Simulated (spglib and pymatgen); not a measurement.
Nd$_{2}$Zn$_{17}$: a form to analyse

Data:

```
Nd2Zn17
1.0
    4.47638     2.58444     4.35462
   -4.47638     2.58444     4.35462
    0.00000    -5.16888     4.35462
Nd Zn
2 17
Direct
  0.66363   0.66363   0.66363
  0.33637   0.33637   0.33637
  0.34939   0.34939   0.83920
  0.65061   0.65061   0.16080
  0.83920   0.34939   0.34939
  0.16080   0.65061   0.65061
  0.34939   0.83920   0.34939
  0.65061   0.16080   0.65061
  0.09879   0.09879   0.09879
  0.90121   0.90121   0.90121
  0.00000   0.00000   0.50000
  0.50000   0.00000   0.00000
  0.00000   0.50000   0.00000
  0.70798   0.29202   0.00000
  0.29202   0.70798   0.00000
  0.00000   0.70798   0.29202
  0.00000   0.29202   0.70798
  0.29202   0.00000   0.70798
  0.70798   0.00000   0.29202
```

**Question.** What is the symmetry of this crystal? Give space group, standard cell and sites.

**Answer.** Trigonal, point group -3m, Pearson symbol hR19; the primitive cell holds 19 atoms. Sites, in one of the equivalent choices of origin:

Space group R-3m, hexagonal axes (No. 166); a = 8.953 Å, b = 8.953 Å, c = 13.064 Å, α = 90.00°, β = 90.00°, γ = 120.00°

| atom | site | symmetry | x | y | z |
|---|---|---|---|---|---|
| Nd | 6c | 3m | 0.0000 | 0.0000 | 0.3364 |
| Zn | 18h | .m | 0.0068 | 0.5034 | 0.1540 |
| Zn | 6c | 3m | 0.0000 | 0.0000 | 0.0988 |
| Zn | 9d | .2/m | 0.5000 | 0.5000 | 0.5000 |
| Zn | 18f | .2 | 0.0000 | 0.2920 | 0.0000 |

The structure is the DFT-relaxed one (GGA, GGA+U or r2SCAN) of Materials Project entry mp-30711. (spglib and pymatgen; tolerance 0.01 Å.)
